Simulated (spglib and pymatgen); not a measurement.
```cif
data_Ca16Mn8N24
_chemical_formula_sum 'Ca16 Mn8 N24'
_space_group_name_H-M_alt 'Cmce'
_space_group_IT_number 64
_space_group_name_Hall '-C 2ac 2'
_cell_length_a 5.45702
_cell_length_b 10.49610
_cell_length_c 11.62538
_cell_angle_alpha 90.000
_cell_angle_beta 90.000
_cell_angle_gamma 90.000
loop_
_atom_site_label
_atom_site_type_symbol
_atom_site_symmetry_multiplicity
_atom_site_Wyckoff_symbol
_atom_site_fract_x
_atom_site_fract_y
_atom_site_fract_z
_atom_site_occupancy
Ca1 Ca 8 f 0.00000 0.44867 0.35558 1
Ca2 Ca 8 f 0.00000 0.13939 0.42299 1
Mn1 Mn 8 f 0.00000 0.25414 0.16086 1
N1 N 8 f 0.00000 0.15658 0.03873 1
N2 N 8 f 0.00000 0.42053 0.13444 1
N3 N 8 e 0.25000 0.21361 0.25000 1
```

Question: Decompose the zone-centre vibrations into irreducible representations and say which are IR or Raman active.

Answer: Point group mmm, 24 atoms in the primitive cell, 72 modes. Γ = 11Ag + 7B1g + 6B2g + 12B3g + 6Au + 12B1u + 11B2u + 7B3u. Acoustic: B1u + B2u + B3u. IR active: 11B1u + 10B2u + 6B3u. Raman active: 11Ag + 7B1g + 6B2g + 12B3g. Silent: 6Au. (Labels as in phonopy's character tables, standard setting.)

Structure: Materials Project mp-1029959, relaxed with DFT. Analysis: spglib and pymatgen, 0.01 Å.
